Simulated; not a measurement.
# TaZnAu in the AlB2 type: electron–phonon coupling and resistivity, part 2 of 4

Question: is the lattice of TaZnAu in the AlB2 type stable, and if so, what are its coupling constant and resistivity?

DFT PBE, scalar-relativistic, plane waves, PAW; PAW set soft_1.

So far. Step 2 (Rough relaxation): The largest force is now zero by symmetry and the largest stress component 0.24 GPa. Step 3 (Relaxing cell and atoms): The largest force is now zero by symmetry and the largest stress component 0.0038 GPa. The relaxed cell has a = 4.459, c = 2.888 Å (conventional setting).

The structure was built from a prototype and need not be the compound's stable phase.

## (4) Relaxing tightly for phonons

No force is left; the cell is relaxed once more with another smearing and tight thresholds.

The input, input.yaml:

```yaml
crystal:
  lattice:
    - [4.4591814071, 0.0, 0.0]
    - [-2.2295907035, 3.8617643787, 0.0]
    - [0.0, 0.0, 2.8884063818]
  atoms:
    - { symbol: Ta, position: [0.0, 0.0, 0.0] }
    - { symbol: Zn, position: [0.3333333333, 0.6666666667, 0.5] }
    - { symbol: Au, position: [0.6666666667, 0.3333333333, 0.5] }
kpoints:
  mp_grid: { grid: [9, 9, 10] }
hamiltonian:
  xc: pbe
  pseudopotentials: { kind: paw, paw: { folder: soft_1 } }
scf:
  occupations: { method: methfessel_paxton, width: 0.2 }
output:
  forces: true
  stress: true
  eigenvalues: true
relax:
  adjacent_minimum: "off"
  f_tol: 0.001
  max_steps: 60
  cell: { stress_tol: 0.01 }
```

On the command line:

```console
$ dft run input.yaml --threads 4 --pin off --max-ram 12288MiB --backend cpu --events-out ev --progress --plain --runs-dir out
```

Numbers of over 12 decimals in the logs are rounded to 6 here.

The log of the run:

```text
[the first part of the log is left out]
  E_vxc        = -547.645292  (∫ρ·V_xc dr)
  E_paw        = -19929.023250  (= ΣΔE_a)
  E_vpaw       = -911.674154  (= ΣTr[D̂ρ^β])
  E_aug_tail   = 0.001493  (compensation charges beyond the density's cutoff)
  E_ewald      = -5358.105875
  E_smearing   = -0.000653  (= −TS)
  E_closure    = 0.000000  (closes the sum)
  Σ components = -26403.494160   (vs F -26403.494160, Δ=0.00e0)
[...]
--- Stress (GPa, compression-positive) ---
       -0.003216      -0.000000       0.000000
        0.000000      -0.003216       0.000000
        0.000000       0.000000      -0.000638
  P = ⅓ Tr σ = -0.0024 GPa (-0.024 kbar)
--- Band table (eV; the first three rows and the last of 72) ---
[...]
--- Relaxed structure (4 steps of the walk, 4 accepted, 1 SCFs on fresh bases) ---
[...]
cell:  # Å, volume = 49.7370 Å³
    - [4.458386, -2.8862181746214888e-11, 0]
    - [-2.229193, 3.861076, 0]
    - [0, 0, 2.889304]
  atoms:
    - { symbol: Ta, position: [0, 0, 0] }
    - { symbol: Zn, position: [0.333333, 0.666667, 0.5] }
    - { symbol: Au, position: [0.666667, 0.333333, 0.5] }
```

Elapsed: 14 s, on 4 threads of Intel Xeon Platinum 8488C (Sapphire Rapids), shared host; peak memory 0.58 GiB; 54 s of CPU time.

Little changed from the start: no atom moved by 0.005 Å and no cell edge by 0.1 %.

Numbers from this step:

- pressure: -0.002357 GPa

The largest force is now zero by symmetry and the largest stress component 0.0032 GPa, small enough for phonons.

## (5) Lattice stability: q 2×2×2, k 4×4×6

Couplings are defined for a stable lattice alone, so phonons come first.

The input, input.yaml:

```yaml
crystal:
  lattice:
    - [4.4583861708, 0.0, 0.0]
    - [-2.2291930854, 3.8610756838, 0.0]
    - [0.0, 0.0, 2.8893041196]
  atoms:
    - { symbol: Ta, position: [0.0, 0.0, 0.0] }
    - { symbol: Zn, position: [0.3333333333, 0.6666666667, 0.5] }
    - { symbol: Au, position: [0.6666666667, 0.3333333333, 0.5] }
kpoints:
  mp_grid: { grid: [4, 4, 6] }
hamiltonian:
  xc: pbe
  pseudopotentials: { kind: paw, paw: { folder: soft_1 } }
scf:
  occupations: { method: methfessel_paxton, width: 0.2 }
output:
  eigenvalues: true
phonons:
  method: dfpt
  qmesh: [2, 2, 2]
  temperatures: { t_max: 1000, t_step: 50 }
  qpath:
    path:
      - [[0.0, 0.0, 0.0], [0.5, 0.0, 0.0], [0.33333333, 0.33333333, 0.0], [0.0, 0.0, 0.0], [0.0, 0.0, 0.5], [0.5, 0.0, 0.5], [0.33333333, 0.33333333, 0.5], [0.0, 0.0, 0.5]]
      - [[0.5, 0.0, 0.5], [0.5, 0.0, 0.0]]
      - [[0.33333333, 0.33333333, 0.5], [0.33333333, 0.33333333, 0.0]]
    npoints: 10
```

The log of the run:

```text
Warning: phonons: the dynamical matrix that this run interpolates holds no multipole term above the dipole-dipole one, and a site of this crystal is no centre of inversion, so its interpolated transverse optical and acoustic branches and sound speeds can stay off near Gamma, and the density of states and the thermodynamics with them. What a run solves at a wave vector of phonons.qpoints, Gamma apart, where the deck admits one, is free of this, and under fd what a larger phonons.supercell samples
[...]
Crystal: 3 atoms, lattice volume = 49.737 Å³
Basis set: ecut = 420 eV, 987 PW (Γ), exchange–correlation on 60×60×40 points (8 copies of the dense FFT grid, shifted against one another)
Bands: 27, of which v1, the nominal top of the filled ones, is band 22 counted from 1 (21 counted from 0)
Symmetry: 12 space group operations
k-points: 16 of 96 (time reversal used)
[...]
SCF iter   1: F=—  HF=-26416.969520 eV  |F-HF|=—  |Δ(HF+E_count)|=         —  Δρ=3.43e-1  dr2=1.27e2  ethr=3.10e-3  ⟨swp⟩=5.0  Hψ=1759  notcnv=0
[...]
SCF iter  12: F=-26403.512790 eV  HF=-26403.512790 eV  |F-HF|=1.09e-11  |Δ(HF+E_count)|=  2.18e-11  S|Δr|=    0.00e0  Δρ=6.42e-8  dr2=1.13e-12  ethr=1.00e-12  ⟨swp⟩=8.0  Hψ=2096  notcnv=0
SCF 1 converged in 12 iterations: F = -26403.512790 eV  dr2 = 1.13e-12
[...]
SCF iter   5: F=-26403.512790 eV  HF=-26403.512790 eV  |F-HF|=7.28e-12  |Δ(HF+E_count)|=  7.28e-12  S|Δr|=    0.00e0  Δρ=7.58e-8  dr2=5.35e-12  ethr=1.00e-12  ⟨swp⟩=2.3  Hψ=1094  notcnv=0
SCF 2 converged in 5 iterations: F = -26403.512790 eV  dr2 = 5.35e-12
phonons: the bands overlap, so this run is a metal and interpolates without the dipole-dipole term. If the crystal is really an insulator or semiconductor, its LO-TO splitting is missing
NSCF: frozen V_eff on 16 k-points
[...]
DFPT response loops at q = (0, 0, 0) (fractional): preconditioner auto → Kerker (q_TF=auto, 2.673 Å⁻¹) (partly filled bands, converged f_vac=0.000); β = 1.00, the filter's whole step (`scf.mixing.beta` (0.50) is not read by the response loops under this deck's `scf.mixing.preconditioner`; to damp them name `kerker` or `kerker_dos`, under which they read `scf.mixing.beta`, and type it under 1.00, their step now; both keys bind the ground state too); Broyden in place of MSR1
[...]
SCF converged after 12 iterations
Stability not checked: this state was not tested for a lower state beside it, because cold or Methfessel-Paxton smearing, or corrected tetrahedra, fill the levels in a way that the test cannot read (fill_not_monotonic; see scf.lower_state_search)
Free energy (F): -26403.512790 eV
[...]
Internal energy: -26403.512365 eV  (E = F + TS)
E sigma→0 (E₀):  -26403.512684 eV
Entropy (-TS):   -0.000425 eV (-0.142 meV/atom)
Fermi energy:    17.613175 eV
[...]
--- Band table (eV; the first three rows and the last of 16) ---
  k-point 0: bands = [... 18 lower, 13.4398, 15.4910, 15.4910, 15.6580, 20.0446, 20.6075, 20.6075, 22.4100, ... 1 higher]
  k-point 1: bands = [... 18 lower, 12.8426, 16.3495, 16.3495, 16.6039, 19.3274, 19.3274, 20.3053, 22.6829, ... 1 higher]
  k-point 2: bands = [... 18 lower, 12.9813, 17.3499, 17.7013, 17.7013, 18.3772, 18.3772, 21.2735, 21.4731, ... 1 higher]
  k-point 15: bands = [... 18 lower, 14.3303, 16.0119, 16.0301, 16.6139, 17.4059, 19.2555, 20.8839, 21.8040, ... 1 higher]
--- Phonons (Γ-DFPT): 6 representative perturbations + reference (Σ response iterations 20) ---
  ASR residual: 1.339e-4 → 0.000e0 eV/Å²; symmetrization residual: 1.609e-5 eV/Å²
  ASR residual per site (eV/Å²): 3.32e-5 2.94e-5 1.34e-4
  Γ frequencies (cm⁻¹): 0.00 0.00 0.00 69.50 101.49 125.38 125.38 219.28 219.28
--- Phonons (arbitrary-q DFPT): 4 irreducible q on the 2×2×2 mesh ---
  q = [0.0000, 0.0000, 0.0000] (star 1, of the zone-centre solve; hermiticity 2.96e-6, symmetrization 9.80e-13): -0.00 -0.00 0.00 69.50 101.49 125.38 125.38 219.28 219.28
  q = [0.0000, 0.0000, -0.5000] (star 1, 6 solved perturbations in 132 linear systems a pass and spin channel, the states on 28 of 96 k-point pairs; hermiticity 8.87e-7, symmetrization 2.06e-7): 81.78 81.78 92.22 139.82 139.82 150.06 150.24 212.49 212.49
  q = [0.0000, -0.5000, 0.0000] (star 3, 9 solved perturbations on 28 of 96 k-point pairs; hermiticity 3.16e-6, symmetrization 5.89e-13): 40.80 56.45 75.24 79.29 80.50 102.56 128.85 208.21 226.95
[...]
sum rule: each row above includes the acoustic sum rule's correction from the zone centre's row sums; it moved no ω² by more than (0.43 cm⁻¹)²
  mesh force constants: q→R imaginary residual 1.30e-17; ASR residual 1.339e-4 → 0.000e0 eV/Å²; symmetrization residual 1.421e-14 eV/Å²
  interpolated dispersion: 93 rows × 9 modes
  density of states and harmonic sums: on the 16×16×22 q-mesh, interpolated from the force constants of a 2×2×2 supercell (no non-analytic term)
  largest difference from the sums on the solved wave vectors: F 7.01e-2 eV, S 1.02e-4 and C_V 3.23e-5 eV/K
  zero-point energy: 0.069677 eV/cell   skipped modes (ω ≤ 0): 3   left out of the sums: 5.92e-5 of the cell's modes: C_V's classical limit lies that fraction below 3 k_B per atom; for a crystal, a wire or a layer, F and S can be off by more, and a phonons.interpolated_qmesh denser along its periods is the remedy for the sampling
```

Wall time 24 s (4 threads); peak memory 0.67 GiB.

The column dr2 measures how far the density is from self-consistency, as an energy; F and HF (Harris–Foulkes) agree once it is small.

This step gave:

```
zero point energy                                                              : 0.06968 eV/cell
share of imaginary modes in the plain interpolation between solved wavevectors : 0
highest frequency, solved or plainly interpolated                              : 227 cm⁻¹
Debye temperature (second moment)                                              : 253 K
```

Solved on the 2×2×2 mesh alone; all other wavevectors are interpolated. The phonon branches at the labelled points (cm⁻¹):

```csv
point,branch 1,branch 2,branch 3,branch 4,branch 5,branch 6,branch 7,branch 8,branch 9
Γ,0,0,0,70,102,125,125,219,219
halfway,35,50,62,80,90,111,116,215,224
M,41,56,75,79,80,103,129,208,227
halfway,42,54,73,79,82,94,138,208,226
K,42,53,75,78,78,89,146,208,225
halfway,39,54,59,87,88,105,118,215,224
Γ,0,0,0,70,102,125,125,219,219
halfway,62,62,85,102,129,131,131,216,216
A,82,82,92,140,140,150,150,212,212
halfway,79,94,100,126,132,139,152,209,216
L,76,96,107,124,125,126,150,205,219
halfway,75,97,110,116,123,134,148,203,220
H,75,96,112,115,118,140,145,201,221
halfway,78,97,101,122,133,136,152,208,217
A,82,82,92,140,140,150,150,212,212
jump to L,76,96,107,124,125,126,150,205,219
halfway,77,80,90,99,112,112,133,206,223
M,41,56,75,79,80,103,129,208,227
jump to H,75,96,112,115,118,140,145,201,221
halfway,76,80,89,89,107,118,140,205,223
K,42,53,75,78,78,89,146,208,225
```

The phonon branches as a text plot (rows in cm⁻¹):

```
    222 |*******************         ********     ***************
    213 |  ************     *********        *****              *
    203 |                           **********    **************
    194 |
    184 |
    175 |
    166 |
    156 |                         ***        ***
    147 |        **           ****** ********  *****     *   ****
    137 |       *  *         ********   **********  **   ****
    128 |*    **    *   ***** *    *****   ** *   *   ***   *
    118 | ** *       ***    **         *******    ***    ***
    109 |   **       **   **         ********     ****** *****
     99 |**   **       ***         *************    *** ** *****
     90 |  **   *******     ********          * **** * ** **   **
     80 |    ******** *    **  ********     *************  ******
     71 |*** *******   ****  **        *****          * ***  ****
     61 |  **       ***    *                          ***     **
     52 | *  *********      *                          *       **
     43 |  *************  **                            *       *
     33 | **          *
     24 | *            ** *
     14 |*             **
      5 |*              **
         Γ    M   K      Γ       A    L   H     A|L     M|H     K
```

Lowest modes at the softest wavevector of the mesh. The modes at q = (0.500, 0.500, 0.000) (shares of kinetic energy by element, %):

```csv
mode,frequency (cm⁻¹),Ta %,Zn %,Au %
1,40.8,73,0,26
2,56.4,26,1,73
3,75.2,28,8,65
4,79.3,1,98,1
5,80.5,72,5,22
6,102.6,67,18,15
```

Displacements in mode 1 (40.8 cm⁻¹), the largest set to 1, in the home cell:
```
Ta1  0.00  0.00  1.00
Zn2  0.00  0.00  0.07
Au3  0.00  0.00 -0.58
```

Displacements in mode 5 (80.5 cm⁻¹), the largest set to 1, in the home cell:
```
Ta1  1.00 -0.58  0.00
Zn2 -0.46  0.26  0.00
Au3 -0.53  0.31  0.00
```

Among the solved wavevectors the lowest mode, translations apart, is 40.8 cm⁻¹, so these are real on this k mesh.

(Continued in part 3 of 4.)

[Logs are printed without paths, hosts, clocks, repeated set-up lines and the standing remarks that a program may print on its own settings, such as how far it seeks lower states.]

[Hosts, paths, dates, database ids (printed as entryN), source tags and the programs' standing remarks are cut or masked in the printed files.]
